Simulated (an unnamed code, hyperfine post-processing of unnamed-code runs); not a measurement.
# Hyperfine shifts in LiMnP2H2O8 from spin-polarised DFT, part 2 of 2

How far does Mn shift the 7Li, 31P and 1H resonances of LiMnP2H2O8 at 340 K?

DFT, PBEsol+U, plane-wave PAW, default files, collinear spin, scalar-relativistic.

So far. Step 2 (Saturated spin state): Spin density in the bc plane at fractional x = 0.000, with atoms of Mn and Li and H within 0.2 Å of it.

### 3. Reversing single moments

Above the ordering point the moments are not free: their couplings set the Weiss constant, which scales every shift. Reversing one ion measures these couplings, and shows at once how much of each shift that ion sends.

The input, input.yaml:

```yaml
crystal:
  lattice:
    - [7.0052370028, 0.0, 0.0]
    - [0.0, 8.0458950029, 0.0]
    - [0.0, 0.0, 5.2810255037]
  atoms:
    - { symbol: Mn, position: [0.5, 0.5, 0.7310380471], spin: -3.4 }
    - { symbol: Mn, position: [0.0, 0.0, 0.2689619529], spin: 3.4 }
    - { symbol: P, position: [0.2105414072, 0.1489238513, 0.7725686251] }
    - { symbol: P, position: [0.7894585928, 0.8510761487, 0.7725686251] }
    - { symbol: P, position: [0.2894585928, 0.6489238513, 0.2274313749] }
    - { symbol: P, position: [0.7105414072, 0.3510761487, 0.2274313749] }
    - { symbol: O, position: [0.6952199736, 0.4512666451, 0.4772654253] }
    - { symbol: O, position: [0.3047800264, 0.5487333549, 0.4772654253] }
    - { symbol: O, position: [0.8047800264, 0.9512666451, 0.5227345747] }
    - { symbol: O, position: [0.1952199736, 0.0487333549, 0.5227345747] }
    - { symbol: O, position: [0.1876034512, 0.040964305, 0.0111535015] }
    - { symbol: O, position: [0.8123965488, 0.959035695, 0.0111535015] }
    - { symbol: O, position: [0.6876034512, 0.459035695, 0.9888464985] }
    - { symbol: O, position: [0.3123965488, 0.540964305, 0.9888464985] }
    - { symbol: O, position: [0.4120401688, 0.2250976164, 0.7786272573] }
    - { symbol: O, position: [0.5879598312, 0.7749023836, 0.7786272573] }
    - { symbol: O, position: [0.0879598312, 0.7250976164, 0.2213727427] }
    - { symbol: O, position: [0.9120401688, 0.2749023836, 0.2213727427] }
    - { symbol: O, position: [0.0495743383, 0.2866743147, 0.7773735006] }
    - { symbol: O, position: [0.9504256617, 0.7133256853, 0.7773735006] }
    - { symbol: O, position: [0.5495743383, 0.2133256853, 0.2226264994] }
    - { symbol: O, position: [0.4504256617, 0.7866743147, 0.2226264994] }
    - { symbol: Li, position: [0.5, 0.0, 0.4141135248] }
    - { symbol: Li, position: [0.0, 0.5, 0.5858864752] }
    - { symbol: H, position: [0.9886375874, 0.290132379, 0.9598281425] }
    - { symbol: H, position: [0.0113624126, 0.709867621, 0.9598281425] }
    - { symbol: H, position: [0.4886375874, 0.209867621, 0.0401718575] }
    - { symbol: H, position: [0.5113624126, 0.790132379, 0.0401718575] }
magnetization:
  spin_polarized: true
kpoints:
  mp_grid: { grid: [4, 3, 5] }
scf:
  lower_state_search: "off"
  occupations: { method: fermi_dirac, width: 0.02 }
hamiltonian:
  xc: pbesol
  hubbard: [{ species: Mn, l: d, u_eff: 3.9 }]
output:
  efg:
    contact_densities: true
    quadrupole_moments_barn: { Mn: 0.33, O: -0.02558, Li: -0.0401, H: 0.00285783 }
  forces: false
```

Run with:

```sh
> dft run input.yaml --threads 4 --pin off --max-ram 16384MiB --backend cpu --events-out ev --progress --plain --runs-dir out
```

What it wrote:

```text
[a pick of lines, long numbers rounded; other set-up, energy and force rows are left out]
[...]
atom   1  Mn V_zz =    -1.680069   η = 0.7954   by run symmetry: allowed   C_q = -13.4059 MHz
[...]
atom   2  Mn V_zz =    -1.680222   η = 0.7954   by run symmetry: allowed   C_q = -13.4071 MHz
[...]
atom   3  P  V_zz =    +2.117100   η = 0.5047   by run symmetry: allowed
[...]
atom   4  P  V_zz =    +2.117100   η = 0.5047   by run symmetry: allowed
[...]
atom   5  P  V_zz =    +2.117108   η = 0.5047   by run symmetry: allowed
[...]
atom   6  P  V_zz =    +2.117108   η = 0.5047   by run symmetry: allowed
[...]
atom   7  O  V_zz =   +10.073816   η = 0.5029   by run symmetry: allowed   C_q = -6.2309 MHz
[...]
atom   8  O  V_zz =   +10.073816   η = 0.5029   by run symmetry: allowed   C_q = -6.2309 MHz
[...]
atom   9  O  V_zz =   +10.073826   η = 0.5029   by run symmetry: allowed   C_q = -6.2309 MHz
[...]
atom  14  O  V_zz =   +10.537706   η = 0.3886   by run symmetry: allowed   C_q = -6.5178 MHz
[...]
atom  19  O  V_zz =   +10.318326   η = 0.9734   by run symmetry: allowed   C_q = -6.3821 MHz
[...]
atom  20  O  V_zz =   +10.318326   η = 0.9734   by run symmetry: allowed   C_q = -6.3821 MHz
[...]
atom  21  O  V_zz =   +10.318326   η = 0.9734   by run symmetry: allowed   C_q = -6.3821 MHz
[...]
atom  22  O  V_zz =   +10.318326   η = 0.9734   by run symmetry: allowed   C_q = -6.3821 MHz
[...]
atom  23  Li V_zz =    +0.144093   η = 0.6312   by run symmetry: allowed   C_q = -0.1397 MHz
[...]
atom  24  Li V_zz =    +0.144094   η = 0.6312   by run symmetry: allowed   C_q = -0.1397 MHz
[...]
atom  25  H  V_zz =    +1.691166   η = 0.2331   by run symmetry: allowed   C_q = +0.1169 MHz
[...]
atom  26  H  V_zz =    +1.691166   η = 0.2331   by run symmetry: allowed   C_q = +0.1169 MHz
[...]
atom  27  H  V_zz =    +1.691164   η = 0.2331   by run symmetry: allowed   C_q = +0.1169 MHz
[...]
atom  28  H  V_zz =    +1.691164   η = 0.2331   by run symmetry: allowed   C_q = +0.1169 MHz
[...]
Occupation matrices written to <dir>
```

Run time: 44 s. Hardware: 4 threads of Intel Xeon Platinum 8488C (Sapphire Rapids), shared host; peak memory 1.9 GiB.

The parallel state has -20150.4546 eV at zero smearing. Each flip reverses one ion with all its periodic images. It gives an energy and, by half the change of the contact field, the share of that set of ions in each shift at 340 K (ppm; atoms of one site can get unlike shares):

| atom reversed | energy (eV) | change (meV) | Li | P | H | O(1) | O(2) | O(3) | O(4) |
| --- | --- | --- | --- | --- | --- | --- | --- | --- | --- |
| Mn1 | -20150.4132 | 41.4 | 21 / 86 | 2620 / 6280 | 0.0 / 10 | -1170 / 638 | 118 / 1010 | 136 / 14800 | 107 / 507 |

In mean-field theory Θ = ΔE (S + 1) / (6 S k_B): Θ = 120 K. Couplings between an ion and its own images are missing, and in this cell images lie no farther than 1.2 times the shortest distance between magnetic ions, so couplings that may matter are lost and this Θ is not relied on. Θ = 0 is used for the shifts.

### 4. Other levels of theory

Spin transfer to the ligands hangs on how far the functional delocalises the open shell, so other levels show how much the fields depend on it.

Contact fields (T) with all moments parallel; times on 4 threads of Intel Xeon Platinum 8488C (Sapphire Rapids), shared host.

| level | moment (μB) | time | Li | P | H | O(1) | O(2) | O(3) |
| --- | --- | --- | --- | --- | --- | --- | --- | --- |
| PBEsol +U Mn 3.9 eV | 8.00 | 48 s | 0.0271 | 2.25 | 0.00262 | -0.134 | 0.286 | 3.77 |
| PBEsol +U Mn 5 eV | 8.00 | 37 s | 0.0245 | 2.21 | 0.00312 | -0.338 | 0.0342 | 3.51 |
| LDA +U Mn 3 eV | 8.00 | 35 s | 0.0290 | 2.20 | 0.00162 | -0.125 | 0.365 | 3.96 |

### 5. Scaling to the paramagnet

The shift is δ = B · g μB (S + 1) / (3 k_B (T − Θ)) with g = 2; at 340 K and Θ = 0 K one tesla gives 3951 ppm. The anisotropy is a sum over point dipoles on the Mn ions, scaled alike; on atoms bound to Mn, spin in their own p shell adds an anisotropy that this leaves out.

| site | nucleus | δ_iso (ppm) | with the calculated Θ | reduced anisotropy (ppm) | asymmetry |
| --- | --- | --- | --- | --- | --- |
| Li | 7Li | 107 | 166 | 690 | 0.52 |
| P | 31P | 8900 | 13800 | -950 | 0.20 |
| H | 1H | 10 | 16 | 960 | 0.29 |
| O(1) | 17O | -530 | -819 | 3790 | 0.05 |
| O(2) | 17O | 1130 | 1750 | 4010 | 0.05 |
| O(3) | 17O | 14900 | 23000 | 2250 | 0.03 |
| O(4) | 17O | 614 | 949 | 298 | 0.96 |

The reduced anisotropy is δ_zz − δ_iso, with zz the principal value farthest from δ_iso. The Weiss constant adds its own doubt: exchange couplings from semilocal functionals with a U can miss even their sign, and a Θ lower by 100 K would lower every shift by 23 %.

7Li MAS at 9.4 T (155.6 MHz), 40 kHz, 340 K; contact and dipolar shift alone, no orbital or quadrupolar part; lines under 1.5 % of the strongest are left out. Lines of the NMR spectrum (strongest = 100):

| position (ppm) | label | intensity |
| --- | --- | --- |
| -664.3 | Li -3 | 3.8 |
| -407.2 | Li -2 | 18 |
| -150.1 | Li -1 | 91 |
| 107.1 | Li centre | 100 |
| 364.2 | Li +1 | 51 |
| 621.4 | Li +2 | 31 |
| 878.5 | Li +3 | 7.3 |
| 1135.7 | Li +4 | 1.5 |

31P MAS at 9.4 T (162.2 MHz), 40 kHz, 340 K; contact and dipolar shift alone, no orbital or quadrupolar part; lines under 1.5 % of the strongest are left out. Lines of the NMR spectrum (strongest = 100):

| position (ppm) | label | intensity |
| --- | --- | --- |
| 7663.3 | P -5 | 1.7 |
| 7910.0 | P -4 | 7.2 |
| 8156.7 | P -3 | 18 |
| 8403.3 | P -2 | 45 |
| 8650.0 | P -1 | 24 |
| 8896.7 | P centre | 50 |
| 9143.3 | P +1 | 100 |
| 9390.0 | P +2 | 41 |
| 9636.7 | P +3 | 6.6 |

### 6. Summary of results

| Property | Result |
| --- | --- |
| spin of Mn | 2.00 |
| Weiss constant, mean field (rough, not used) | 120 K |
| 7Li contact shift at 340 K, Θ = 0 K | 107 ppm |
| 31P contact shift at 340 K, Θ = 0 K | 8900 ppm |
| 1H contact shift at 340 K, Θ = 0 K | 10 ppm |
| 17O contact shift at 340 K, Θ = 0 K | -530, 1130, 14900, 614 ppm |

What this shows: At 340 K the Mn moments shift 7Li on Li by 107 ppm, 31P on P by 8900 ppm, 1H on H by 10 ppm, 17O on O(1) by -530 ppm, 17O on O(2) by 1130 ppm and 17O on O(3) by 14900 ppm, scaled with a pure Curie law. No measured Weiss constant is at hand, and the one from single flips is too rough to scale with, so the shifts are given for a pure Curie law; each 30 K of Θ would move them by about 9 %. The calculated Θ of 120 K would multiply them by 1.55. Over the levels shown that keep the moment, the field at Li runs from 0.0245 T (PBEsol +U Mn 5 eV) to 0.0290 T (LDA +U Mn 3 eV). 1 further run of this session (trial settings, or flips that did not finish) is not shown. All this holds only well above the ordering temperature and the strongest exchange, neither of which is computed. The orbital (chemical) shift and the pseudocontact shift from g anisotropy are not included. For anions bound to the magnetic ion the point-dipole anisotropy lacks the spin in their own p orbitals, and their lines are broad and relax fast. On O(1) and O(2) total and valence fields differ by over a quarter of the total (by up to 1.8 times the total); that core part hangs on the functional and on the program's treatment of the cores, and where it exceeds the total neither size nor sign of the shift is settled. The dipole sum is for a spherical crystallite; bulk susceptibility, which broadens real lines, and quadrupolar couplings are left out.

[Logs are printed without paths, hosts, clocks, repeated set-up lines and the standing remarks that a program may print on its own settings, such as how far it seeks lower states.]

[Hosts, paths, dates, database ids (printed as entryN), source tags and the programs' standing remarks are cut or masked in the printed files.]
